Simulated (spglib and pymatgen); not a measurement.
## MnAlGe structure problem

An unreduced description of a crystal follows.

```
MnAlGe
1.0
   -3.12213    -3.15346    -5.56920
   -0.65546     5.41671    -0.02683
    5.60430    -4.80148     3.33636
Al Ge Mn
2 2 2
Cartesian
 -0.91421   3.49045  -1.29357
  1.40048   1.02911   0.04862
 -0.66878   0.77187  -1.33520
  1.81050  -1.66901   0.11707
 -1.15407  -0.67112  -3.40037
 -0.82634  -3.37948  -3.38696
```

**Question.** Determine the space group and list the independent atoms.

**Answer.** Tetragonal, point group 4/mmm, Pearson symbol tP6; the primitive cell holds 6 atoms. Sites, in one of the equivalent choices of origin:

Space group P4/nmm, origin choice 1 (No. 129); a = 3.858 Å, b = 3.858 Å, c = 5.985 Å, α = 90.00°, β = 90.00°, γ = 90.00°

| atom | site | symmetry | x | y | z |
|---|---|---|---|---|---|
| Mn | 2a | -4m2 | 0.0000 | 0.0000 | 0.0000 |
| Al | 2c | 4mm | 0.5000 | 0.0000 | 0.2993 |
| Ge | 2c | 4mm | 0.0000 | 0.5000 | 0.2826 |

Structure: Materials Project mp-20757, relaxed with DFT. By spglib and pymatgen, symprec 0.01 Å.
